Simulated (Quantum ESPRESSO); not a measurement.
```
CELL_PARAMETERS angstrom
      3.80629    -3.84642     0.00000
      3.80629     3.84642     0.00000
      0.00000     0.00000     7.68510
ATOMIC_POSITIONS crystal
  Ca 0.51440 0.48560 0.25000
  Ca 0.48560 0.51440 0.75000
  Ca 0.01092 0.98908 0.25000
  Ca 0.98908 0.01092 0.75000
  Ti 0.00000 0.50000 0.50000
  Ti 0.00000 0.50000 0.00000
  Ti 0.50000 0.00000 0.50000
  Ti 0.50000 0.00000 0.00000
  O  0.94976 0.46008 0.25000
  O  0.05024 0.53992 0.75000
  O  0.46008 0.94976 0.75000
  O  0.53992 0.05024 0.25000
  O  0.29119 0.70881 0.04402
  O  0.70881 0.29119 0.95598
  O  0.70881 0.29119 0.54402
  O  0.29119 0.70881 0.45598
  O  0.20575 0.20575 0.00000
  O  0.79425 0.79425 0.00000
  O  0.79425 0.79425 0.50000
  O  0.20575 0.20575 0.50000
```
The cell comes from the Materials Project (a computed structure). It is CaTiO3 in Cmcm; whether this form has been observed was not checked. Stability against distortions was not tested. The run has no spin polarisation.

A lattice sum over point charges, one formal value an element (Ca +2, Ti +4, O -2), with no Sternheimer factor, costs far less than a self-consistent run. Taken along the main axis of each site's self-consistent tensor, it gives:

```csv
site,"V along that axis, point charges (a.u.)"
"Ca1 (atoms 1, 2)",-0.026
"O2 (atoms 13, 14, 15, 16)",-0.081
"O3 (atoms 17, 18, 19, 20)",0.190
```

Q: How do the values of a PBE PAW density (pw.x of a modified build of Quantum ESPRESSO, JTH datasets) with the all-electron reconstruction of Petrilli and co-workers compare?

A: 
```csv
site,"Vzz, PAW (a.u.)",PAW over point charges
Ca1,-0.426,17
O2,-0.167,2.1
O3,0.096,0.5
```
  Cores are frozen. Against all-electron runs on small test molecules, this scheme's |Vzz| missed by −2 to +6 % on O. Ca, Ti had no test against all-electron runs. Where η passes 0.9 the sign of Vzz means little.
